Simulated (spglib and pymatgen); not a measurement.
Film: Zr3O, P6₃22 (No. 182), a = b = 5.6500 Å, c = 5.1939 Å, α = β = 90.00°, γ = 120.00°.

Substrate: GaAs, F-43m (No. 216), a = b = c = 5.7502 Å, α = β = γ = 90.00°; face (001).

### Question
How well do low-index faces of Zr3O match GaAs (001)? Give a small common cell within about 3 % in length and 1 % in angle.

### Answer
One answer among several that fit: lattice matching after Zur and McGill, cells up to 250 Å², about 3 % in length and 1 % in angle, strain as put on the film; geometry alone, chemistry at the interface ignored.

```json
[
 {"film face": "(001)", "film meshes": "3", "substrate meshes": "5", "area (Å²)": "82.7", "side 1 (Å)": "5.75", "side 2 (Å)": "14.66", "angle (°)": "78.7", "strain 1 (%)": "+1.8", "strain 2 (%)": "-1.9"},
 {"film face": "(100)", "film meshes": "none", "substrate meshes": "–", "area (Å²)": "–", "side 1 (Å)": "–", "side 2 (Å)": "–", "angle (°)": "–", "strain 1 (%)": "–", "strain 2 (%)": "–"},
 {"film face": "(110)", "film meshes": "none", "substrate meshes": "–", "area (Å²)": "–", "side 1 (Å)": "–", "side 2 (Å)": "–", "angle (°)": "–", "strain 1 (%)": "–", "strain 2 (%)": "–"},
 {"film face": "(101)", "film meshes": "4", "substrate meshes": "10", "area (Å²)": "165.3", "side 1 (Å)": "5.75", "side 2 (Å)": "28.75", "angle (°)": "90.0", "strain 1 (%)": "+1.8", "strain 2 (%)": "+0.7"}
]
```

GaAs: Coordinates from mp-2534 of the Materials Project (computed, not measured).

Coordinates from mp-1017 of the Materials Project (computed, not measured). (spglib and pymatgen; tolerance 0.01 Å.)
